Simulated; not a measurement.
Rows from a G0W0 calculation on GeBrCl (2H monolayer (Janus)) (G0W0 on PBEsol, plane waves, PAW; 3×3×1 mesh, 228 empty bands, screening to 42 eV), in eV. Spin-orbit coupling is left out.

```
row                      k  band   start       Σx  Σc at the solution      Vxc
  A  (0.333, 0.333, 0.000)    v2  -7.912  -19.961               3.019  -16.343
  B  (0.333, 0.333, 0.000)    c2  -2.029   -9.656              -3.736  -14.538
  C  (0.333, 0.333, 0.000)    c1  -4.240   -9.036              -2.959  -12.921
  D  (0.333, 0.333, 0.000)    v1  -7.134  -18.852               2.109  -16.323
```

Q: Work out each quasiparticle level and how far it moved.

The quasiparticle equation reads E = start + Σx + Σc(E) − Vxc.

```
row  E (eV)  shift (eV)
  A  -8.511      −0.599
  B  -0.883      +1.146
  C  -3.314      +0.925
  D  -7.554      −0.419
```

The gap over the computed points goes from 2.89 eV to 4.24 eV.

Limits: not at the basis limit; coarse mesh for a sheet; no spin-orbit coupling.

Cost of the run (G0W0, PBEsol, GeBrCl, 3 atoms, k-mesh 3×3×1, cutoff 420 eV, 228 empty bands, screening cutoff 42 eV, contour deformation): 9.4 s of wall time on 8 threads of Arm Neoverse V2, shared host.

[Paths, hosts, dates, memory and timing lines, banners, echoed tables and standing remarks are left out of the program output.]

[Logs are printed without paths, hosts, clocks, repeated set-up lines and the standing remarks that a program may print on its own settings, such as how far it seeks lower states.]

[Runs of the session that timed out or met a known fault of the program may be left out.]

[Cells called generated may have been cut or substituted from an entry of the Crystallography Open Database or the Materials Project.]

[Hosts, paths, dates, database ids (printed as entryN), source tags and the programs' standing remarks are cut or masked in the printed files.]
